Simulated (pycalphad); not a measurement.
Source of the numbers: pycalphad with the COST 507 light-alloy database (1999); pressure 1 atm. The database dates from 1999; later assessments differ in places, in temperatures and in the compounds included. Amounts are mole fractions of atoms. Kinetics are ignored, which matters at the lower temperatures.

Question: Give the equilibrium state of Al-0.6813Cu-0.05132Li (wt.%) at 475 K.

Answer: fcc, fraction 0.992, with 0.09 Cu, 0.04 Li wt.%; ALCULI_TB, fraction 0.008, with 54.8 Cu, 1.5 Li wt.%.

Question: Give the equilibrium state of Al-0.6813Cu-0.05132Li (wt.%) at 550 K.

Answer: 
```
T = 550.00 K, P = 101325 Pa, N = 1 mol of atoms
G = -17967 J/mol, H = 6423 J/mol, S = 44.34 J/(mol K)  (SER reference)
chemical potentials (J/mol): Al -17738, Cu -64054, Li -65128
phase             fraction      x(Al)      x(Cu)      x(Li)
FCC_A1              0.9958     0.9965     0.0015     0.0020
ALCU_THETA          0.0042     0.6682     0.3318       none
```

Database names, with the compositions (at.%) that they take in these runs: ALCU_THETA: Al 67 Cu 33; ALCULI_TB: Al 60 Cu 32 Li 8. FCC_A1 is fcc. An entry "none" or "no" means that the model of the phase leaves that element out.
